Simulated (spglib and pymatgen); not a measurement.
A powder of Ti3Tl is tetragonal.

Simulated powder pattern, Cu Kα1, λ = 1.54056 Å (kinematic, ideal powder, no thermal factors, no anomalous dispersion; the 18 strongest lines at most, above 1 %, up to 2θ = 90°):

```
2θ (°)  I/Imax (%)
------  ----------
20.04           23
24.14           60
31.19           16
37.36          100
37.67           20
40.72           20
44.70           30
49.44          9.7
51.43           17
52.17          8.3
56.67          6.6
59.84           11
62.05           22
65.06          9.4
71.90           14
74.92          6.1
77.49           23
79.66           10
```

Index the lines and give the lattice centring and cell parameters.

Centring I, a = 4.0515 Å, b = 4.0515 Å, c = 8.8555 Å, α = 90.00°, β = 90.00°, γ = 90.00°. Lines: 20.04° (002), 24.14° (101), 31.19° (110), 37.36° (112), 37.67° (103), 40.72° (004), 44.70° (200), 49.44° (202), 51.43° (211), 52.17° (114), 56.67° (105), 59.84° (213), 62.05° (204), 65.06° (220), 71.90° (116), 74.92° (215), 77.49° (312), 79.66° (224). The structure behind the pattern has space group I4/mmm (No. 139); the lines alone need not fix it.

The structure is the DFT-relaxed one (GGA, GGA+U or r2SCAN) of Materials Project entry mp-865900. (spglib and pymatgen; tolerance 0.01 Å.)
